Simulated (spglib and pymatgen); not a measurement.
# Li(PrGe₃)₂ in Cmmm

Space group Cmmm (No. 65); a = 4.1483 Å, b = 21.6457 Å, c = 4.2979 Å, α = β = γ = 90.00°

```tsv
atom	site	symmetry	x	y	z
Li	2a	mmm	0.0000	0.0000	0.0000
Pr	4i	m2m	0.0000	0.1664	0.0000
Ge	4j	m2m	0.5000	0.2128	0.5000
Ge	4i	m2m	0.0000	0.4388	0.0000
Ge	4j	m2m	0.5000	0.4387	0.5000
```

All Ge atoms are moved by 0.15 Å along [111], the rest is kept.

### Question
Give the symmetry of the changed crystal and its independent sites.

### Answer
Triclinic, point group 1 (order 1, from 8), Pearson symbol aP9. (No energy is implied.) Sites in one of the equivalent settings:

Space group P1 (No. 1); a = 4.148 Å, b = 4.298 Å, c = 11.020 Å, α = γ = 90.00°, β = 100.85°

| atom | site | symmetry | x | y | z |
|---|---|---|---|---|---|
| Li | 1a | 1 | 0.0000 | 0.0000 | 0.0000 |
| Pr | 1a | 1 | 0.8336 | 0.0000 | 0.6673 |
| Pr | 1a | 1 | 0.1664 | 0.0000 | 0.3327 |
| Ge | 1a | 1 | 0.2872 | 0.5067 | 0.5877 |
| Ge | 1a | 1 | 0.7128 | 0.5067 | 0.4390 |
| Ge | 1a | 1 | 0.4388 | 0.0067 | 0.8910 |
| Ge | 1a | 1 | 0.5612 | 0.0067 | 0.1357 |
| Ge | 1a | 1 | 0.9387 | 0.5067 | 0.8908 |
| Ge | 1a | 1 | 0.0613 | 0.5067 | 0.1360 |

The structure is the DFT-relaxed one (GGA, GGA+U or r2SCAN) of Materials Project entry mp-4960. Analysis: spglib and pymatgen, 0.01 Å.
